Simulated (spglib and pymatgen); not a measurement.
Space group R3, hexagonal axes (No. 146); a = b = 5.2458 Å, c = 14.0547 Å, α = β = 90.00°, γ = 120.00°

```json
[
 {"atom": "Li", "site": "3a", "symmetry": "3.", "x": "0.0000", "y": "0.0000", "z": "0.7235"},
 {"atom": "Li", "site": "3a", "symmetry": "3.", "x": "0.0000", "y": "0.0000", "z": "0.2126"},
 {"atom": "Zr", "site": "3a", "symmetry": "3.", "x": "0.0000", "y": "0.0000", "z": "0.9991"},
 {"atom": "Te", "site": "3a", "symmetry": "3.", "x": "0.0000", "y": "0.0000", "z": "0.5037"},
 {"atom": "O", "site": "9b", "symmetry": "1", "x": "0.0428", "y": "0.3378", "z": "0.0967"},
 {"atom": "O", "site": "9b", "symmetry": "1", "x": "0.0280", "y": "0.6450", "z": "0.2563"}
]
```

List all atoms of the conventional cell.

30 atoms, in fractional coordinates:

```tsv
atom	x	y	z
Li	0.0000	0.0000	0.7235
Li	0.3333	0.6667	0.3902
Li	0.6667	0.3333	0.0568
Li	0.0000	0.0000	0.2126
Li	0.3333	0.6667	0.8793
Li	0.6667	0.3333	0.5459
Zr	0.0000	0.0000	0.9991
Zr	0.3333	0.6667	0.6658
Zr	0.6667	0.3333	0.3324
Te	0.0000	0.0000	0.5037
Te	0.3333	0.6667	0.1704
Te	0.6667	0.3333	0.8370
O	0.0428	0.3378	0.0967
O	0.2950	0.9572	0.0967
O	0.3289	0.0383	0.4300
O	0.3761	0.0045	0.7634
O	0.6283	0.6239	0.7634
O	0.6622	0.7050	0.0967
O	0.7095	0.6711	0.4300
O	0.9617	0.2905	0.4300
O	0.9955	0.3717	0.7634
O	0.0217	0.7163	0.5896
O	0.0280	0.6450	0.2563
O	0.2837	0.3053	0.5896
O	0.3550	0.3830	0.2563
O	0.3613	0.3117	0.9230
O	0.6170	0.9720	0.2563
O	0.6883	0.0497	0.9230
O	0.6947	0.9783	0.5896
O	0.9503	0.6387	0.9230
```

The structure is the DFT-relaxed one (GGA, GGA+U or r2SCAN) of Materials Project entry mp-6782. Worked out with spglib and pymatgen to 0.01 Å.
